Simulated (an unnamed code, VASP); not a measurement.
**Cross-check of ZrSnSe4 between VASP and the unnamed code**

Wanted: the spread between two codes on one cell, functional and k mesh. Of the first pair: The structure shown is the start of the unnamed-code relaxation below; VASP solves that cell, so the two are compared at the walk's first step.

Method: plane waves, with VASP 6.6.1 beside it; PBE with D3(BJ), in the unnamed code.

## 1. The structure

The cell holds 6 atoms: 1 Sn, 4 Se and 1 Zr. Cell: a = 3.830 Å, b = 3.830 Å, c = 46.000 Å, α = 90.0°, β = 90.0°, γ = 120.0°. Vacuum lies along c.

## 2. The unnamed code: relaxation, PBE with D3(BJ)

The unnamed code runs on its PAW soft_1 files.

The two programs are compared at the cell with which this relaxation starts, whose forces are those of its first step.

The input, input.yaml:

```yaml
crystal:
  lattice:
    - [3.83, 0.0, 0.0]
    - [-1.915, 3.3168772965, 0.0]
    - [0.0, 0.0, 46.0]
  atoms:
    - { symbol: Sn, position: [0.0, 0.0, 0.4319565218] }
    - { symbol: Se, position: [0.3333333333, 0.6666666667, 0.4663043478] }
    - { symbol: Se, position: [0.6666666667, 0.3333333333, 0.3976086956] }
    - { symbol: Zr, position: [0.0, 0.0, 0.5680434782] }
    - { symbol: Se, position: [0.6666666667, 0.3333333333, 0.6023913044] }
    - { symbol: Se, position: [0.3333333333, 0.6666666667, 0.5336956522] }
  periodic: [true, true, false]
kpoints:
  mp_grid: { grid: [6, 6, 1] }
hamiltonian:
  xc: pbe
  dispersion: d3bj
  pseudopotentials: { kind: paw, paw: { folder: soft_1 } }
scf:
  occupations: { method: fermi_dirac, width: 0.02 }
relax:
  f_tol: 0.01
  max_steps: 100
  cell: {}
```

Command:

```bash
> dft run input.yaml --threads 8 --pin off --max-ram 17510MiB --backend cpu --events-out ev --progress --plain --runs-dir out
```

Numbers of over 12 decimals in the logs are rounded to 6 here.

The log of the run:

```text
Engine: dft, aarch64-unknown-linux-gnu
Pseudopotentials: kind: paw
Pseudopotential: Sn, paw, valence charge 14, recommended cutoff 420 eV (normal), soft_1/Sn.paw
Pseudopotential: Se, paw, valence charge 16, recommended cutoff 420 eV (normal), soft_1/Se.paw
Pseudopotential: Zr, paw, valence charge 12, recommended cutoff 420 eV (normal), soft_1/Zr.paw
Functional definition: PBE
  parameter kappa = 0.804
  parameter beta = 0.066725
  exchange = pbe_x(kappa = kappa, mu = beta*pi^2/3)
  correlation = pbe_c(beta = beta)
Crystal: 6 atoms, lattice volume = 584.367 Å³
Basis set: ecut = 420 eV, 11409 PW (Γ), exchange–correlation on 54×54×640 points (8 copies of the dense FFT grid, shifted against one another)
Bands: 54, of which v1, the nominal top of the filled ones, is band 45 counted from 1 (44 counted from 0)
Symmetry: 6 space group operations
Space group: P3m1 (ITA 156), of the structure as read, at distance tolerance 8.4e-5 Å
k-points: 7 of 36 (time reversal used)
Non-local potential: Sn, projectors of the file, l = 0: 2, l = 1: 2, l = 2: 2, l = 3: 1
Non-local potential: Se, projectors of the file, l = 0: 2, l = 1: 2, l = 2: 3, l = 3: 1
Non-local potential: Zr, projectors of the file, l = 0: 3, l = 1: 2, l = 2: 2, l = 3: 1
PAW form: soft (Blöchl's): semilocal exchange-correlation on the pseudo side does not see the compensation charge
PAW one-centre angular grid: Sn, 590 points (default); XC on 64 Gauss nodes
PAW one-centre angular grid: Se, 590 points (default); XC on 64 Gauss nodes
PAW one-centre angular grid: Zr, 590 points (default); XC on 64 Gauss nodes
Initial density: superposition of atomic densities (neutral atoms: chi_scale 0, normalization atom)
Initial wavefunctions: pseudopotential atomic-orbital guess
Functional: x = pbe(κ = 0.804, μ = 0.219515), c = pbe(β = 0.066725)
SCF iter   1: F=—  HF=-32092.002259 eV  |F-HF|=—  |Δ(HF+E_count)|=         —  Δρ=1.76e-2  dr2=2.93e0  ethr=3.10e-3  ⟨swp⟩=15.1  Hψ=1974  notcnv=0
preconditioner: auto → Resta (q_TF=auto, 1.997 Å⁻¹)  ε∞=2.0  [insulator: Δε(μ)=0.820 eV  Ē_g=8.832 eV  σ=0.020 eV  W_gap=1.00  n_scr=82 (ndim 8)  ℏωp=8.7 eV  f_vac=0.716  D(μ)=0.00/eV (n_scr^D=0)  ε∞_Penn≈2.0  vacuum switching on, ρ_ref=5.7e-3 e/Å³]
SCF iter   2: F=—  HF=-32091.282485 eV  |F-HF|=—  |Δ(HF+E_count)|=   7.20e-1  Δρ=7.61e-3  dr2=7.82e-1  ethr=3.10e-3  ⟨swp⟩=3.9  Hψ=733  notcnv=0  defer=33
preconditioner: auto → LDOS  [insulator: Δε(μ)=0.068 eV  Ē_g=8.456 eV  σ=0.020 eV  W_gap=0.69  n_scr=82 (ndim 8)  ℏωp=8.7 eV  f_vac=0.717  D(μ)=1.77/eV (n_scr^D=10)  ε∞_Penn≈2.1  β→1.0]
SCF iter   3: F=—  HF=-32091.268424 eV  |F-HF|=—  |Δ(HF+E_count)|=   1.41e-2  Δρ=3.96e-3  dr2=3.43e-1  ethr=8.69e-4  ⟨swp⟩=3.4  Hψ=618  notcnv=0  defer=30
SCF iter   4: F=—  HF=-32091.234901 eV  |F-HF|=—  |Δ(HF+E_count)|=   3.35e-2  Δρ=2.34e-3  dr2=1.46e-1  ethr=3.81e-4  ⟨swp⟩=4.6  Hψ=622  notcnv=0  defer=31
SCF iter   5: F=—  HF=-32091.213933 eV  |F-HF|=—  |Δ(HF+E_count)|=   2.10e-2  Δρ=6.32e-4  dr2=8.96e-3  ethr=1.62e-4  ⟨swp⟩=3.0  Hψ=508  notcnv=0  defer=30
SCF iter   6: F=—  HF=-32091.212791 eV  |F-HF|=—  |Δ(HF+E_count)|=   1.14e-3  Δρ=1.93e-4  dr2=8.12e-4  ethr=9.95e-6  ⟨swp⟩=3.4  Hψ=581  notcnv=0  defer=28
SCF iter   7: F=—  HF=-32091.212827 eV  |F-HF|=—  |Δ(HF+E_count)|=   3.55e-5  Δρ=9.81e-5  dr2=8.88e-5  ethr=9.02e-7  ⟨swp⟩=3.1  Hψ=650  notcnv=0  defer=28
SCF iter   8: F=—  HF=-32091.212900 eV  |F-HF|=—  |Δ(HF+E_count)|=   7.28e-5  Δρ=2.27e-5  dr2=8.71e-6  ethr=9.86e-8  ⟨swp⟩=3.0  Hψ=550  notcnv=0  defer=28
SCF iter   9: F=—  HF=-32091.212901 eV  |F-HF|=—  |Δ(HF+E_count)|=   1.77e-6  Δρ=4.74e-6  dr2=2.42e-7  ethr=9.68e-9  ⟨swp⟩=3.0  Hψ=544  notcnv=0  defer=28
SCF iter  10: F=-32091.212901 eV  HF=-32091.212901 eV  |F-HF|=9.59e-9  |Δ(HF+E_count)|=   2.88e-8  Δρ=1.42e-6  dr2=3.20e-8  ethr=1.11e-10  ⟨swp⟩=7.1  Hψ=1694  notcnv=0
SCF 1 converged in 10 iterations: F = -32091.212901 eV  dr2 = 3.20e-8
  greatest PAW one-centre occupation: 1.000 electrons in one spin orbital (limit 2), on the Se atom at site 5 (counted from 0), in its partial waves of l = 2
relax step   1: F+E_penalty+E_count = -32091.21290135 eV  Δ(F+E_penalty+E_count) = +0.000e0 eV  max|allowed force component| = 5.793e-1 eV/Å  Δτ_max = 0.0000 Å  P = -1.733 N/m  Ω = 584.367 Å³  fix = [c, alpha, beta]  reactions: c -0.000 N/m  (10 SCF iters, dr2 threshold 1.00e-7 eV, accepted)
[...]
relax step   3: F+E_penalty+E_count = -32091.29819512 eV  Δ(F+E_penalty+E_count) = -6.227e-2 eV  max|allowed force component| = 1.570e-1 eV/Å  Δτ_max = 0.1740 Å  P = -0.154 N/m  Ω = 570.924 Å³  energy of the carried Pulay correction = +2.077e-4 eV  fix = [c, alpha, beta]  reactions: c -0.000 N/m  (9 SCF iters, dr2 threshold 6.00e-7 eV, accepted)
[...]
relax step   4: F+E_penalty+E_count = -32091.30195273 eV  Δ(F+E_penalty+E_count) = -3.758e-3 eV  max|allowed force component| = 9.638e-3 eV/Å  Δτ_max = 0.0481 Å  P = -0.017 N/m  Ω = 572.633 Å³  energy of the carried Pulay correction = +1.811e-4 eV  fix = [c, alpha, beta]  reactions: c -0.000 N/m  (8 SCF iters, dr2 threshold 6.00e-7 eV, accepted)
[...]
relax step   5: F+E_penalty+E_count = -32091.30176119 eV  Δ(F+E_penalty+E_count) = +1.915e-4 eV  max|allowed force component| = 9.602e-3 eV/Å  Δτ_max = 0.0000 Å  P = -0.016 N/m  Ω = 572.633 Å³  fix = [c, alpha, beta]  reactions: c -0.000 N/m  stress off target by 1.64e-2 N/m on what of the cell is left free  SCF on the basis re-selected at this cell (its energy is not comparable with the rows above)  (10 SCF iters)
basis re-selected at this cell: Δ(F+E_penalty+E_count) = +1.915e-4 eV, ΔP = +0.001 N/m vs the last step (what re-selecting the basis moved, of the pressure what is left beyond the Pulay correction that the steps carried, after the strain that the cell walked since its last selection, with what the two solves' SCF thresholds leave and, on support functions, any second-order correction that the steps lacked; it is no m [...]
SCF converged after 10 iterations
Free energy (F): -32091.301761 eV
Harris-Foulkes:  -32091.301761 eV  (|F-HF|=5.82e-11)
Internal energy: -32091.301750 eV  (E = F + TS)
E sigma→0 (E₀):  -32091.301755 eV
Entropy (-TS):   -0.000012 eV (-0.002 meV/atom)
Fermi energy:    -5.425707 eV
--- Per-component energies (eV) ---
  E_band       = -3022.932786
  E_kinetic    = 926.869710
  E_local      = -443311.979506  (includes V_loc(G=0)·N_el)
  E_nonlocal   = -1199.881866
  E_hartree    = 221179.744265
  E_xc         = -621.167493
  E_vxc        = -624.803908  (∫ρ·V_xc dr)
  E_paw        = -15855.017655  (= ΣΔE_a)
  E_vpaw       = -1172.624535  (= ΣTr[D̂ρ^β])
  E_aug_tail   = -0.001272  (compensation charges beyond the density's cutoff)
  E_ewald      = 206791.929660
  E_disp       = -1.797592  (pairwise vdW)
  E_smearing   = -0.000012  (= −TS)
  E_closure    = 0.000000  (closes the sum)
  Σ components = -32091.301761   (vs F -32091.301761, Δ=0.00e0)
--- Forces (eV/Å), atoms counted from 1 ---
  atom   1  Sn     0.00000000    -0.00000000    -0.00960204
  atom   2  Se     0.00000000    -0.00000000     0.00593184
  atom   3  Se     0.00000000     0.00000000     0.00738946
  atom   4  Zr    -0.00000000     0.00000000    -0.00549447
  atom   5  Se     0.00000000    -0.00000000     0.00172013
  atom   6  Se     0.00000000     0.00000000     0.00005505
  max |Σ_I F_I| component: 2.28e-8 eV/Å
--- 2D stress c σ (N/m, compression-positive) ---
       -0.016424       0.000000      -0.000000
        0.000000      -0.016424       0.000000
       -0.000000       0.000000      -0.000000
  P = ½ c Tr σ = -0.0164 N/m
--- Relaxed structure (4 steps of the walk, 4 accepted, 1 SCFs on fresh bases) ---
  F+E_penalty+E_count = -32091.30176119 eV   max|allowed force component| = 9.602e-3 eV/Å   (the final SCF, on the basis selected at the relaxed cell)
  cell:  # Å, volume = 572.6335 Å³
    - [3.791352, 0, 0]
    - [-1.895676, 3.283407, 0]
    - [0, 0, 46.0]
  atoms:
    - { symbol: Sn, position: [-1.023939177225563e-17, -2.583029590652867e-18, 0.426924] }
    - { symbol: Se, position: [0.333333, 0.666667, 0.461972] }
    - { symbol: Se, position: [0.666667, 0.333333, 0.391889] }
    - { symbol: Zr, position: [1.0195991010045644e-17, 2.5720811421962877e-18, 0.573055] }
    - { symbol: Se, position: [0.666667, 0.333333, 0.607291] }
    - { symbol: Se, position: [0.333333, 0.666667, 0.538869] }
```

The job ended after 15 s (8 threads of Arm Neoverse V1, shared host; peak memory 1.4 GiB).

## 3. VASP: single point, PBE with D3(BJ), start cell, pair 1

The same cell, functional, mesh and smearing now go to VASP, with its own data sets.

Lines of VASP's logs that name or quote its potential files are left out.

The input, INCAR:

```
SYSTEM = ZrSnSe4
PREC = Accurate
ENCUT = 400
EDIFF = 1E-06
NELM = 120
ISMEAR = -1
SIGMA = 0.02
LREAL = .FALSE.
ALGO = Normal
GGA = PE
IVDW = 12
NBANDS = 31
LASPH = .TRUE.
LORBIT = 11
LWAVE = .FALSE.
LCHARG = .FALSE.
ISIF = 2
LDIPOL = .TRUE.
IDIPOL = 3
DIPOL = 0.5 0.5 0.5
LVHAR = .TRUE.
GGA_COMPAT = .FALSE.
EFERMI = MIDGAP
NELMDL = -8
KPAR = 2
```

The input, POSCAR:

```
ZrSnSe4
1.0
    3.8300000000      0.0000000000      0.0000000000
   -1.9150000000      3.3168770000      0.0000000000
    0.0000000000      0.0000000000     46.0000000000
Sn Se Zr
1 4 1
Direct
    0.0000000000      0.0000000000      0.4319565217
    0.3333334338      0.6666668677      0.4663043478
    0.6666667169      0.3333334338      0.3976086957
    0.6666667169      0.3333334338      0.6023913043
    0.3333334338      0.6666668677      0.5336956522
    0.0000000000      0.0000000000      0.5680434783
```

The input, KPOINTS:

```
Automatic mesh
0
Gamma
6 6 1
0 0 0
```

The projector-augmented-wave data sets are Sn_d, Se and Zr_sv (PBE family, release 64).

Command:

```bash
> mpirun -np 2 vasp_std
```

The log of the run:

```text
[banner, memory and clock lines left out]
running    2 mpi-ranks, on    1 nodes
 distrk:  each k-point on    1 cores,    2 groups
 distr:  one band on    1 cores,    1 groups

 POSCAR found type information on POSCAR SnSeZr
 POSCAR found :  3 types and       6 ions
 LDA part: xc-table for (Slater+PW92), standard interpolation
 POSCAR, INCAR and KPOINTS ok, starting setup
 FFT: planning ... GRIDC
 FFT: planning ... GRID_SOFT
 FFT: planning ... GRID
 WAVECAR not read
 entering main loop
       N       E                     dE             d eps       ncg     rms          rms(c)
DAV:   1     0.425920794357E+03    0.42592E+03   -0.17794E+04   522   0.102E+03
DAV:   2     0.224059726897E+02   -0.40351E+03   -0.39624E+03   591   0.268E+02
DAV:   3    -0.298923154492E+02   -0.52298E+02   -0.51958E+02   599   0.110E+02
DAV:   4    -0.330853570610E+02   -0.31930E+01   -0.31845E+01   742   0.249E+01
DAV:   5    -0.332407082183E+02   -0.15535E+00   -0.15533E+00   652   0.308E+00
DAV:   6    -0.332424748649E+02   -0.17666E-02   -0.17666E-02   653   0.505E-01
DAV:   7    -0.332425456985E+02   -0.70834E-04   -0.70833E-04   668   0.899E-02
DAV:   8    -0.332425480905E+02   -0.23920E-05   -0.23919E-05   693   0.154E-02    0.133E+01
DAV:   9    -0.313147934807E+02    0.19278E+01   -0.61995E+00   483   0.126E+01    0.589E+00
DAV:  10    -0.312432992094E+02    0.71494E-01   -0.90185E-01   583   0.469E+00    0.230E+00
DAV:  11    -0.312460264111E+02   -0.27272E-02   -0.22298E-01   565   0.234E+00    0.750E-01
DAV:  12    -0.312459430581E+02    0.83353E-04   -0.48512E-02   620   0.129E+00    0.309E-01
DAV:  13    -0.312456658917E+02    0.27717E-03   -0.69706E-03   607   0.509E-01    0.128E-01
DAV:  14    -0.312456886572E+02   -0.22766E-04   -0.12419E-03   588   0.183E-01    0.430E-02
[...]
DAV:  21    -0.312459816736E+02   -0.40791E-04   -0.21363E-06   408   0.350E-03    0.121E-03
DAV:  22    -0.312459974359E+02   -0.15762E-04   -0.17759E-07   365   0.153E-03    0.664E-04
DAV:  23    -0.312460187412E+02   -0.21305E-04   -0.54074E-07   337   0.183E-03    0.466E-04
DAV:  24    -0.312460227657E+02   -0.40245E-05   -0.55069E-08   322   0.927E-04    0.286E-04
DAV:  25    -0.312460306362E+02   -0.78705E-05   -0.19552E-07   330   0.101E-03    0.188E-04
DAV:  26    -0.312460318188E+02   -0.11826E-05   -0.25137E-08   315   0.621E-04    0.103E-04
DAV:  27    -0.312460334325E+02   -0.16138E-05   -0.41744E-08   315   0.499E-04    0.804E-05
DAV:  28    -0.312460339158E+02   -0.48328E-06   -0.72018E-09   315   0.326E-04
   1 F= -.33079591E+02 E0= -.33079578E+02  d E =-.247707E-04
```

[end of part 1 of 2]

[Lines on the potential files, build, host, timing and source positions are cut from VASP's logs without a mark.]

[Logs are printed without paths, hosts, clocks, repeated set-up lines and the standing remarks that a program may print on its own settings, such as how far it seeks lower states.]

[Hosts, paths, dates, database ids (printed as entryN), source tags and the programs' standing remarks are cut or masked in the printed files.]

[VASP runs that did not converge can be left out without a line of their own.]
